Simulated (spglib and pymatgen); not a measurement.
Consider the following.

```cif
data_CdNi4Tm
_chemical_formula_sum 'Tm1 Cd1 Ni4'
_space_group_name_H-M_alt 'P 1'
_space_group_IT_number 1
_cell_length_a 4.89188
_cell_length_b 4.89188
_cell_length_c 4.89188
_cell_angle_alpha 60.000
_cell_angle_beta 60.000
_cell_angle_gamma 60.000
loop_
_space_group_symop_operation_xyz
  'x, y, z'
loop_
_atom_site_label
_atom_site_type_symbol
_atom_site_fract_x
_atom_site_fract_y
_atom_site_fract_z
_atom_site_occupancy
Tm1 Tm 0.00000 0.00000 0.00000 1
Cd1 Cd 0.75000 0.75000 0.75000 1
Ni1 Ni 0.37584 0.87248 0.37584 1
Ni2 Ni 0.37584 0.37584 0.87248 1
Ni3 Ni 0.37584 0.37584 0.37584 1
Ni4 Ni 0.87248 0.37584 0.37584 1
```

Question: Determine the space group and list the independent atoms.

Answer: Cubic, point group -43m, Pearson symbol cF24; the primitive cell holds 6 atoms. Sites, in one of the equivalent choices of origin:

Space group F-43m (No. 216); a = b = c = 6.9182 Å, α = β = γ = 90.00°

```json
[
 {"atom": "Tm", "site": "4a", "symmetry": "-43m", "x": "0.0000", "y": "0.0000", "z": "0.0000"},
 {"atom": "Cd", "site": "4c", "symmetry": "-43m", "x": "0.2500", "y": "0.2500", "z": "0.2500"},
 {"atom": "Ni", "site": "16e", "symmetry": ".3m", "x": "0.6242", "y": "0.6242", "z": "0.6242"}
]
```

Structure: Materials Project mp-1072553, relaxed with DFT. (spglib and pymatgen; tolerance 0.01 Å.)
